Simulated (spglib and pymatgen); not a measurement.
Space group P4/nmm, origin choice 1 (No. 129); a = b = 4.057 Å, c = 6.899 Å, α = β = γ = 90.00°

```json
[
 {"atom": "Ce", "site": "2c", "symmetry": "4mm", "x": "0.5000", "y": "0.0000", "z": "0.1760"},
 {"atom": "Cl", "site": "2c", "symmetry": "4mm", "x": "0.0000", "y": "0.5000", "z": "0.3689"},
 {"atom": "O", "site": "2a", "symmetry": "-4m2", "x": "0.0000", "y": "0.0000", "z": "0.0000"}
]
```

Question: How many optical modes are there at Γ, of which symmetry, and which show in IR and Raman spectra?

Answer: Point group 4/mmm, 6 atoms in the primitive cell, 18 modes. Γ = 2A1g + B1g + 3Eg + 3A2u + 3Eu. Acoustic: A2u + Eu. IR active: 2A2u + 2Eu. Raman active: 2A1g + B1g + 3Eg. Silent: none. (Labels as in phonopy's character tables, standard setting.)

The structure is the DFT-relaxed one (GGA, GGA+U or r2SCAN) of Materials Project entry mp-22952. By spglib and pymatgen, symprec 0.01 Å.
